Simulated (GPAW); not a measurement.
# Work function of 1T-MnBrI monolayer at several levels

Wanted: work functions and dipole of 1T-MnBrI monolayer, with the cost of each level. Where a layer proves gapped, the work function hangs on where the smearing puts the Fermi level, and the band edges take its place.

Calculated with GPAW 26.7.0; GPAW, PAW setups; layer in a repeated cell with vacuum, relaxation of atoms and in-plane cell, in the first sound run; inputs show where later runs differ.

### 1. Starting point

The cell holds 3 atoms: 1 I, 1 Mn and 1 Br. Cell: a = 3.666 Å, b = 3.666 Å, c = 17.130 Å, α = 90.0°, β = 90.0°, γ = 120.0°. Vacuum lies along c.

Structure file:

```
I Mn Br
1.0
     3.66640    0.00000    0.00000
    -1.83320    3.17520    0.00000
     0.00000    0.00000   17.12950
I Mn Br
1 1 1
Direct
  0.66667 0.33333 0.40865
  0.00000 0.00000 0.50934
  0.33333 0.66667 0.59135
```

### 2. Relaxing the atoms

Forces are removed first; all later runs use this geometry.

Contents of run.py:

```python
import json
import numpy as np
from ase import Atoms
from ase.filters import FrechetCellFilter
from ase.optimize import BFGS
from gpaw import GPAW, PW

slab = Atoms(
    ['I', 'Mn', 'Br'],
    positions=[
        [1.83320, 1.05840, 7.00000],
        [0.00000, 0.00000, 8.72476],
        [-0.00000, 2.11680, 10.12950]],
    cell=[[3.6664, 0.0, 0.0], [-1.8332, 3.1752, 0.0], [0.0, 0.0, 17.1295]],
    pbc=[True, True, True],
    magmoms=[0.0, 4.0, 0.0])

slab.calc = GPAW(mode=PW(600), xc='PBE', kpts={'size': (9, 9, 1), 'gamma': True},
                 occupations={'name': 'fermi-dirac', 'width': 0.05}, nbands='160%',
                 convergence={'density': 1e-05}, maxiter=200,
                 symmetry={'tolerance': 1e-3}, txt='slab.txt')
result = {}
# The in-plane cell is free; stress needs a cell that repeats along all three vectors
path = []
opt = BFGS(FrechetCellFilter(slab, mask=[1, 1, 0, 0, 0, 1]), maxstep=0.2)
opt.attach(lambda: path.append((slab.get_potential_energy(), slab.positions.tolist(), slab.get_forces().tolist())))
result['relaxed'] = bool(opt.run(fmax=0.02, steps=45))
result['path'] = path
result['cell'] = slab.cell.tolist()
print('in-plane lattice', slab.cell.cellpar().round(4)[[0, 1, 5]])
energy = slab.get_potential_energy()
fermi = slab.calc.get_fermi_level()
v = slab.calc.get_electrostatic_potential().mean((0, 1)) - fermi
n = slab.calc.get_pseudo_density().mean((0, 1))
L = slab.cell[2, 2]
z = np.arange(len(v)) * L / len(v)
low, high = slab.positions[:, 2].min(), slab.positions[:, 2].max()
below, above = np.interp([low - 4.8, high + 4.8], z, v)
slopes = [np.interp(x, z, np.gradient(v, z)) for x in (low - 4.8, high + 4.8)]
eps = np.array([[slab.calc.get_eigenvalues(k, s) for k in range(len(slab.calc.get_ibz_k_points()))]
                for s in range(slab.calc.get_number_of_spins())]) - fermi
top, bottom = eps[eps < 0].max(), eps[eps > 0].min()
dipole = slab.get_dipole_moment()[2]
print(f'energy {energy:.4f} eV, Fermi level {fermi:.4f} eV, dipole {dipole:.5f} e A')
print(f'potential 4.8 A off the faces, from the Fermi level: lower {below:.4f} eV, upper {above:.4f} eV')
print(f'slope of the potential there: lower {slopes[0]:.5f}, upper {slopes[1]:.5f} eV/A')
print(f'nearest levels on the mesh: {top:.4f} and {bottom:.4f} eV')
print('magnetic moment', round(slab.get_magnetic_moment(), 3))
result.update(energy=energy, fermi=fermi, dipole=dipole, below=below, above=above, slopes=slopes, edges=[top, bottom],
              z=z.tolist(), v=v.tolist(), n=n.tolist(), positions=slab.positions.tolist(),
              forces=slab.get_forces(apply_constraint=False).tolist(), moments=slab.get_magnetic_moments().tolist())
json.dump(result, open('result.json', 'w'))
```

Launch:

```sh
$ OMP_NUM_THREADS=1 OPENBLAS_NUM_THREADS=1 python run.py
```

Log:

```text
Step          Energy          fmax
BFGS:    0      -13.975708        2.070725
BFGS:    1      -14.128326        1.747231
BFGS:    2      -14.489097        0.437565
BFGS:    3      -14.505684        0.262119
BFGS:    4      -14.511206        0.313757
BFGS:    5      -14.518989        0.332432
BFGS:    6      -14.531936        0.287438
BFGS:    7      -14.543461        0.159386
BFGS:    8      -14.547906        0.054115
BFGS:    9      -14.548398        0.010068
in-plane lattice [  4.0408   4.0408 120.    ]
energy -14.5484 eV, Fermi level -1.6070 eV, dipole -0.02230 e A
potential 4.8 A off the faces, from the Fermi level: lower 4.9108 eV, upper 4.9840 eV
slope of the potential there: lower -0.01683, upper -0.01665 eV/A
nearest levels on the mesh: -0.6146 and 0.6572 eV
magnetic moment 5.0
```

The job ended after 11 min (1 thread of Intel Xeon Platinum 8488C (Sapphire Rapids), shared host; peak memory 0.64 GiB).

Numbers from this step:

* dipole along the normal: -0.02230 e·Å
* levels nearest the Fermi level on the mesh: -0.6146, 0.6572 eV from the Fermi level
* site moments: 0.08941, 4.303, 0.08319 μB
* sum of the site moments: 4.476 μB

The electrostatic potential energy of an electron (without an applied field's), less the Fermi level, planar mean by z:

z (Å), electrostatic potential energy of an electron (without an applied field's), less the Fermi level, planar mean (eV) and a bar from the least value:
```
      0.0        4.9 ##############################
      0.5        4.9 ##############################
      1.0        4.9 ##############################
      1.5        4.9 ##############################
      2.0        4.9 ##############################
      2.5        4.9 ##############################
      3.0        4.9 ##############################
      3.5        4.9 ##############################
      4.0        4.9 ##############################
      4.5        4.8 ##############################
      5.0        4.7 ##############################
      5.5        4.2 #############################
      6.0        2.0 ##########################
      6.5       -6.0 ##############
      7.0      -15.7 
      7.5       -7.2 ############
      8.0       -2.4 ###################
      8.5       -6.3 ##############
      9.0       -5.8 ##############
      9.5       -3.7 #################
     10.0      -10.2 ########
     10.5       -5.6 ###############
     11.0        2.3 ##########################
     11.5        4.5 #############################
     12.0        4.9 ##############################
     12.5        5.0 ##############################
     13.0        5.0 ##############################
     13.5        5.0 ##############################
     14.0        5.0 ##############################
     14.5        5.0 ##############################
     15.0        5.0 ##############################
     15.5        5.0 ##############################
     16.0        5.0 ##############################
     16.5        5.0 ##############################
     17.0        4.9 ##############################
```

Pseudo valence density, planar mean against z:

z (Å), pseudo valence density, planar mean (e/Å³) and a bar:
```
      3.5       0.00 
      4.0       0.00 
      4.5       0.00 
      5.0       0.01 
      5.5       0.03 #
      6.0       0.13 ####
      6.5       0.27 ########
      7.0       0.14 ####
      7.5       0.31 #########
      8.0       0.28 ########
      8.5       1.00 ##############################
      9.0       0.85 #########################
      9.5       0.33 ##########
     10.0       0.30 #########
     10.5       0.29 #########
     11.0       0.14 ####
     11.5       0.03 #
     12.0       0.01 
     12.5       0.00 
     13.0       0.00 
     13.5       0.00
```

Site moment by atom:

| atom | site moment (μB) |
| --- | --- |
| I1 | 0.09 |
| Mn2 | 4.30 |
| Br3 | 0.08 |

The relaxation lowered the energy of the cell by 0.574 eV (energies extrapolated to zero smearing; the optimiser's log prints free energies). The largest force left on a free atom is 0.0044 eV/Å.

### 3. Plane waves, PBE

The work function is the vacuum plateau of the electrostatic potential less the Fermi level; a dipole layer lets the two faces have plateaus of their own.

This step: GPAW, PAW setups; slab in vacuum (GPAW 26.7.0).

run.py: that of step 2 with these lines changed.

```diff
@@ -3,4 +3,2 @@
 from ase import Atoms
-from ase.filters import FrechetCellFilter
-from ase.optimize import BFGS
 from gpaw import GPAW, PW
@@ -10,22 +8,15 @@
     positions=[
-        [1.83320, 1.05840, 7.00000],
-        [0.00000, 0.00000, 8.72476],
-        [-0.00000, 2.11680, 10.12950]],
-    cell=[[3.6664, 0.0, 0.0], [-1.8332, 3.1752, 0.0], [0.0, 0.0, 17.1295]],
-    pbc=[True, True, True],
+        [2.02042, 1.16649, 7.00000],
+        [0.00000, 0.00000, 8.71241],
+        [0.00000, 2.33298, 10.14763]],
+    cell=[[4.04084, 0.0, 0.0], [-2.02042, 3.49947, 0.0], [0.0, 0.0, 17.1476]],
+    pbc=[True, True, False],
     magmoms=[0.0, 4.0, 0.0])
 
-slab.calc = GPAW(mode=PW(600), xc='PBE', kpts={'size': (9, 9, 1), 'gamma': True},
+slab.calc = GPAW(mode=PW(400), xc='PBE', kpts={'size': (9, 9, 1), 'gamma': True},
                  occupations={'name': 'fermi-dirac', 'width': 0.05}, nbands='160%',
                  convergence={'density': 1e-05}, maxiter=200,
+                 poissonsolver={'dipolelayer': 'xy'},
                  symmetry={'tolerance': 1e-3}, txt='slab.txt')
 result = {}
-# The in-plane cell is free; stress needs a cell that repeats along all three vectors
-path = []
-opt = BFGS(FrechetCellFilter(slab, mask=[1, 1, 0, 0, 0, 1]), maxstep=0.2)
-opt.attach(lambda: path.append((slab.get_potential_energy(), slab.positions.tolist(), slab.get_forces().tolist())))
-result['relaxed'] = bool(opt.run(fmax=0.02, steps=45))
-result['path'] = path
-result['cell'] = slab.cell.tolist()
-print('in-plane lattice', slab.cell.cellpar().round(4)[[0, 1, 5]])
 energy = slab.get_potential_energy()
```

Log:

```text
energy -14.5305 eV, Fermi level -1.6125 eV, dipole -0.01587 e A
potential 4.8 A off the faces, from the Fermi level: lower 4.8483 eV, upper 5.0523 eV
slope of the potential there: lower -0.00013, upper 0.00006 eV/A
nearest levels on the mesh: -0.6149 and 0.6574 eV
magnetic moment 5.0
```

Run time: 36 s. Hardware: 1 thread; peak memory 0.27 GiB.

This step gave:

```
dipole along the normal                    : -0.01587 e·Å
levels nearest the Fermi level on the mesh : -0.6149, 0.6574 eV from the Fermi level
upper work function                        : 5.052 eV
lower work function                        : 4.848 eV
site moments                               : 0.08917, 4.302, 0.08322 μB
upper ionisation energy                    : 5.667 eV
sum of the site moments                    : 4.474 μB
```

The electrostatic potential energy of an electron (without an applied field's), less the Fermi level, planar mean by z:

z (Å), electrostatic potential energy of an electron (without an applied field's), less the Fermi level, planar mean (eV) and a bar from the least value:
```
      0.0        5.0 ##############################
      0.5        4.8 ##############################
      1.0        4.8 ##############################
      1.5        4.8 ##############################
      2.0        4.8 ##############################
      2.5        4.8 ##############################
      3.0        4.8 ##############################
      3.5        4.8 ##############################
      4.0        4.8 ##############################
      4.5        4.8 ##############################
      5.0        4.7 #############################
      5.5        4.2 #############################
      6.0        2.0 ##########################
      6.5       -6.0 ##############
      7.0      -15.6 
      7.5       -7.2 ############
      8.0       -2.4 ###################
      8.5       -6.3 ##############
      9.0       -5.8 ##############
      9.5       -3.7 #################
     10.0      -10.1 ########
     10.5       -5.6 ###############
     11.0        2.3 ##########################
     11.5        4.5 #############################
     12.0        4.9 ##############################
     12.5        5.0 ##############################
     13.0        5.0 ##############################
     13.5        5.1 ##############################
     14.0        5.1 ##############################
     14.5        5.1 ##############################
     15.0        5.1 ##############################
     15.5        5.1 ##############################
     16.0        5.1 ##############################
     16.5        5.1 ##############################
     17.0        5.0 ##############################
```

The pseudo valence density, planar mean by z:

| z (Å) | pseudo valence density, planar mean (e/Å³) |
| --- | --- |
| 0.00 | 0 |
| 0.43 | 0 |
| 0.86 | 0 |
| 1.29 | 0 |
| 1.93 | 1.6e-6 |
| 2.36 | 3.7e-6 |
| 2.79 | 1.1e-5 |
| 3.22 | 3.7e-5 |
| 3.64 | 1.3e-4 |
| 4.07 | 4.6e-4 |
| 4.50 | 0.00165 |
| 4.93 | 0.00591 |
| 5.57 | 0.0395 |
| 6.00 | 0.125 |
| 6.43 | 0.265 |
| 6.86 | 0.162 |
| 7.29 | 0.249 |
| 7.72 | 0.288 |
| 8.15 | 0.344 |
| 8.79 | 1.26 |
| 9.22 | 0.447 |
| 9.65 | 0.330 |
| 10.07 | 0.286 |
| 10.50 | 0.288 |
| 10.93 | 0.163 |
| 11.36 | 0.0484 |
| 12.00 | 0.00628 |
| 12.43 | 0.00162 |
| 12.86 | 4.2e-4 |
| 13.29 | 1.1e-4 |
| 13.72 | 2.9e-5 |
| 14.15 | 7.2e-6 |
| 14.58 | 1.4e-6 |
| 15.00 | 0 |
| 15.65 | 0 |
| 16.08 | 0 |
| 16.50 | 0 |
| 16.93 | 0 |

The layer is gapped, so the Fermi level lies somewhere inside the gap, set by smearing and numerics, and these work functions are no property of the material; the band edges below the vacuum level are. The potential is flat to 1.3e-4 eV/Å where it is read, so the vacuum is wide enough.

### 4. OptPBE vdW: xc = "optPBE-vdW"

The same geometry under optPBE-vdW, to see how far the functional moves the levels against the vacuum (the van der Waals functionals take revPBE setups).

run.py: that of step 3 with these lines changed.

```diff
@@ -15,3 +15,3 @@
 
-slab.calc = GPAW(mode=PW(400), xc='PBE', kpts={'size': (9, 9, 1), 'gamma': True},
+slab.calc = GPAW(mode=PW(400), xc='optPBE-vdW', kpts={'size': (9, 9, 1), 'gamma': True},
                  occupations={'name': 'fermi-dirac', 'width': 0.05}, nbands='160%',
```

Log:

```text
energy -50.5180 eV, Fermi level -1.8218 eV, dipole -0.01629 e A
potential 4.8 A off the faces, from the Fermi level: lower 5.1108 eV, upper 5.3202 eV
slope of the potential there: lower -0.00018, upper 0.00007 eV/A
nearest levels on the mesh: -0.5789 and 0.6246 eV
magnetic moment 5.0
```

The job ended after 52 s (1 thread; peak memory 0.44 GiB).

Numbers from this step:

```yaml
dipole_along_the_normal: -0.01629 e·Å
levels_nearest_the_fermi_level_on_the_mesh: -0.5789, 0.6246 eV from the Fermi level
upper_work_function: 5.320 eV
lower_work_function: 5.111 eV
site_moments: 0.09547, 4.300, 0.08805 μB
upper_ionisation_energy: 5.899 eV
sum_of_the_site_moments: 4.483 μB
```

Table of electrostatic potential energy of an electron (without an applied field's), less the Fermi level, planar mean by z:

| z (Å) | electrostatic potential energy of an electron (without an applied field's), less the Fermi level, planar mean (eV) |
| --- | --- |
| 0.0 | 5.22 |
| 0.5 | 5.11 |
| 1.0 | 5.11 |
| 1.5 | 5.11 |
| 2.0 | 5.11 |
| 2.5 | 5.11 |
| 3.0 | 5.11 |
| 3.5 | 5.11 |
| 4.0 | 5.10 |
| 4.5 | 5.07 |
| 5.0 | 4.94 |
| 5.5 | 4.39 |
| 6.0 | 2.15 |
| 6.5 | -5.88 |
| 7.0 | -15.5 |
| 7.5 | -7.13 |
| 8.0 | -2.33 |
| 8.5 | -6.20 |
| 9.0 | -5.69 |
| 9.5 | -3.66 |
| 10.0 | -10.0 |
| 10.5 | -5.44 |
| 11.0 | 2.48 |
| 11.5 | 4.71 |
| 12.0 | 5.18 |
| 12.5 | 5.29 |
| 13.0 | 5.31 |
| 13.5 | 5.32 |
| 14.0 | 5.32 |
| 14.5 | 5.32 |
| 15.0 | 5.32 |
| 15.5 | 5.32 |
| 16.0 | 5.32 |
| 16.5 | 5.32 |
| 17.0 | 5.26 |

Table of pseudo valence density, planar mean by z:

| z (Å) | pseudo valence density, planar mean (e/Å³) |
| --- | --- |
| 0.00 | 0 |
| 0.64 | 0 |
| 1.07 | 0 |
| 1.71 | 0 |
| 2.36 | 4.8e-6 |
| 3.00 | 2.6e-5 |
| 3.43 | 9.1e-5 |
| 4.07 | 5.6e-4 |
| 4.72 | 0.00339 |
| 5.36 | 0.0216 |
| 5.79 | 0.0718 |
| 6.43 | 0.264 |
| 7.07 | 0.147 |
| 7.50 | 0.311 |
| 8.15 | 0.343 |
| 8.79 | 1.26 |
| 9.43 | 0.325 |
| 9.86 | 0.322 |
| 10.50 | 0.288 |
| 11.15 | 0.0923 |
| 11.57 | 0.0251 |
| 12.22 | 0.00345 |
| 12.86 | 5.1e-4 |
| 13.50 | 7.8e-5 |
| 13.93 | 2.2e-5 |
| 14.58 | 2.2e-6 |
| 15.22 | 0 |
| 15.86 | 0 |
| 16.29 | 0 |
| 16.93 | 0 |

Force by atom:

| atom | x (eV/Å) | y (eV/Å) | z (eV/Å) | size |
| --- | --- | --- | --- | --- |
| I1 | 0.000 | 0.000 | -0.206 | 0.206 |
| Mn2 | 0.000 | 0.000 | 0.033 | 0.033 |
| Br3 | 0.000 | 0.000 | 0.173 | 0.173 |

The highest filled level lies 0.579 eV under the Fermi level, so the ionisation energy from the upper face is 5.320 + 0.579 = 5.899 eV, against 5.667 eV in the base run.

### 5. Self-consistent run: xc = "vdW-DF2"

The same geometry under vdW-DF2, to see how far the functional moves the levels against the vacuum (the van der Waals functionals take revPBE setups).

run.py: that of step 4 with these lines changed.

```diff
@@ -15,3 +15,3 @@
 
-slab.calc = GPAW(mode=PW(400), xc='optPBE-vdW', kpts={'size': (9, 9, 1), 'gamma': True},
+slab.calc = GPAW(mode=PW(400), xc='vdW-DF2', kpts={'size': (9, 9, 1), 'gamma': True},
                  occupations={'name': 'fermi-dirac', 'width': 0.05}, nbands='160%',
```

Log:

```text
energy -234.9089 eV, Fermi level -1.9466 eV, dipole -0.01762 e A
potential 4.8 A off the faces, from the Fermi level: lower 5.2787 eV, upper 5.5052 eV
slope of the potential there: lower -0.00030, upper 0.00013 eV/A
nearest levels on the mesh: -0.4738 and 0.5221 eV
magnetic moment 5.0
```

Run time: 47 s. Hardware: 1 thread; peak memory 0.44 GiB.

This step gave:

* dipole along the normal: -0.01762 e·Å
* levels nearest the Fermi level on the mesh: -0.4738, 0.5221 eV from the Fermi level
* upper work function: 5.505 eV
* lower work function: 5.279 eV
* site moments: 0.1101, 4.264, 0.1040 μB
* upper ionisation energy: 5.979 eV
* sum of the site moments: 4.478 μB

The highest filled level lies 0.474 eV under the Fermi level, so the ionisation energy from the upper face is 5.505 + 0.474 = 5.979 eV, against 5.667 eV in the base run.

(Part 1 of 2 ends here.)

[Logs are printed without paths, hosts, clocks, repeated set-up lines and the standing remarks that a program may print on its own settings, such as how far it seeks lower states.]

[Hosts, paths, dates, database ids (printed as entryN), source tags and the programs' standing remarks are cut or masked in the printed files.]
